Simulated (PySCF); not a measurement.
Gas-phase reaction: 3 SiO2 + 6 H3SiOH ⇌ 3 Si(OH)4 + 2 c-Si3H6

Energies from PySCF, thermal terms from the rigid-rotor harmonic-oscillator model, ideal gas at 1 bar. † marks an energy on the PBE0/def2-TZVP geometry and frequencies; other levels use their own. MP2 and CCSD(T) freeze the core. 6-31G* has spherical d functions here. All species are closed-shell singlets. B3LYP is the form with VWN-RPA correlation. H3SiOH, c-Si3H6: computed as isolated molecules; such fragments, hydroxides, amides, oligomers or adducts are transient or little studied in the gas. MP2 isn't extrapolated to the basis-set limit. CCSD(T) isn't extrapolated to the basis-set limit. Warning, large T1 diagnostic: SiO2 (CCSD(T)/def2-SVP†).

| level | ΔH°(298 K), kJ |
|---|---|
| B3LYP/6-31G* | ___ |
| BLYP/def2-TZVP† | -681 |
| CCSD(T)/def2-SVP† | ___ |
| MP2/def2-SVP† | -877 |
| PBE0/def2-QZVP† | -1059 |
| PBE0/def2-TZVP | ___ |
| ωB97M-V/def2-TZVP† | -963 |

### Question
Fill in the missing entries.

### Answer

- B3LYP/6-31G*, ΔH°(298 K), kJ: -872
- CCSD(T)/def2-SVP†, ΔH°(298 K), kJ: -923
- PBE0/def2-TZVP, ΔH°(298 K), kJ: -1048
